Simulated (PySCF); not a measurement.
Gas-phase reaction: 3 SnF3 + 2 CF4 = 3 SnF4 + C2F5

Computed with PySCF and rigid-rotor harmonic-oscillator thermochemistry at 1 bar. † marks an energy on the PBE0/def2-TZVP geometry and frequencies; other levels use their own. MP2 freezes the core. Open shells (unrestricted): SnF3 (multiplicity 2), C2F5 (multiplicity 2); the rest are closed-shell singlets. Sn: scalar-relativistic def2 core potential, no spin-orbit coupling. SnF3, C2F5: computed as isolated molecules; such fragments, hydroxides, amides, oligomers or adducts are transient or little studied in the gas. MP2 isn't extrapolated to the basis-set limit.

| level | ΔH°(298 K), kJ |
|---|---|
| BLYP/def2-TZVP† | -69 |
| HF/def2-TZVP† | … |
| MP2/def2-SVP† | -104 |
| MP2/def2-TZVPP† | … |
| PBE/def2-SVP | 19 |
| r2SCAN/def2-TZVP† | … |
| LDA/def2-TZVP† | -53 |

Question: What belongs in the gaps?

Answer: 
- HF/def2-TZVP†, ΔH°(298 K), kJ: -91
- MP2/def2-TZVPP†, ΔH°(298 K), kJ: -156
- r2SCAN/def2-TZVP†, ΔH°(298 K), kJ: -100
